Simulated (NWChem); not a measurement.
```json
[
 {"": "A", "SMILES": "O=C=N[SiH](F)F", "formula": "CHF2NOSi", "geometry optimised at": "PBE0/def2-SVP"},
 {"": "B", "SMILES": "[F][Sr][SH]", "formula": "SrHSF", "geometry optimised at": "PBE0/def2-SVP"},
 {"": "C", "SMILES": "[Te](CC)F", "formula": "C2H5FTe", "geometry optimised at": "PBE0/def2-SVP"},
 {"": "D", "SMILES": "N[SiH](O)F", "formula": "SiNH4OF", "geometry optimised at": "PBE0/def2-SVP"}
]
```

Rank by dipole moment, lowest first, as NWChem gives it at OLYP/def2-SVP; def2 core potentials past Kr. Flexible species stand in one conformer each, which need not be the lowest.

D (0.89 D), A (1.27 D), C (2.52 D), B (6.24 D)
